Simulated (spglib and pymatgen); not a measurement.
Simulated powder pattern, Cu Kα1, λ = 1.54056 Å (kinematic, ideal powder, no thermal factors, no anomalous dispersion; the 14 strongest lines at most, above 1 %, up to 2θ = 90°):

| 2θ (°) | I/Imax (%) |
|---|---|
| 17.43 | 63 |
| 21.60 | 65 |
| 23.93 | 57 |
| 27.21 | 30 |
| 28.81 | 47 |
| 29.49 | 51 |
| 31.57 | 100 |
| 32.80 | 33 |
| 35.76 | 26 |
| 39.57 | 44 |
| 43.97 | 23 |
| 46.47 | 17 |
| 50.11 | 39 |
| 53.64 | 21 |

Problem. Pick the candidate that matches the pattern.
(A) Nd3PbN, Pm-3m (No. 221), a = b = c = 5.0201 Å, α = β = γ = 90.00°
(B) Ho3PbC, Pm-3m (No. 221), a = b = c = 4.8635 Å, α = β = γ = 90.00°
(C) PbCN2, Pna2₁ (No. 33), a = 5.6010 Å, b = 12.1064 Å, c = 3.9048 Å, α = β = γ = 90.00°
(D) La3PbC, Pm-3m (No. 221), a = b = c = 5.2392 Å, α = β = γ = 90.00°

Solution. C, PbCN2, Pna2₁ (No. 33), a = 5.6010 Å, b = 12.1064 Å, c = 3.9048 Å, α = β = γ = 90.00°

Other candidates: Ho3PbC, DFT-relaxed, Materials Project mp-1206983; La3PbC, DFT-relaxed, Materials Project mp-10611; Nd3PbN, DFT-relaxed, Materials Project mp-1094101.

Coordinates from mp-619032 of the Materials Project (computed, not measured). By spglib and pymatgen, symprec 0.01 Å.
